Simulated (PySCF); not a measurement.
Gas-phase reaction: 2 SbH₃ → Sb₂ + 6 H

Computed with PySCF (xtb for GFN2) and rigid-rotor harmonic-oscillator thermochemistry at 1 bar. † marks an energy on the PBE0/def2-TZVP geometry and frequencies; other levels use their own. MP2 freezes the core. Open shells (unrestricted): H (multiplicity 2); the rest are closed-shell singlets. GFN2 has no spin-polarisation term. B3LYP is the form with VWN-RPA correlation. Sb: scalar-relativistic def2 core potential, no spin-orbit coupling. MP2 isn't extrapolated to the basis-set limit; its ΔH°(298 K) is 1108.8 kJ in def2-SVP and 1167.7 kJ in def2-TZVPP. The harmonic model lacks anharmonicity and excited electronic states, which grow with temperature; levels with a mode under 35 cm⁻¹ are left out.

```csv
level,"ΔE electronic, kJ","ΔH°(298 K), kJ","ΔS°(298 K), J/K","ΔG°(1000 K), kJ"
B3LYP/def2-TZVP†,1380,1307,479,797
GFN2-xTB,1571,1510,480,1001
HF/def2-TZVP†,1099,1026,479,517
M06-2X/def2-TZVP†,1365,1293,479,783
MP2/def2-TZVPP†,1241,1168,479,658
PBE0/def2-SVP†,1325,1252,479,743
r2SCAN/def2-TZVP†,1358,1285,479,776
LDA/def2-TZVP†,1485,1412,479,902
```
ΔH° is lowest at HF/def2-TZVP† and highest at GFN2-xTB. No reference value is set beside these.
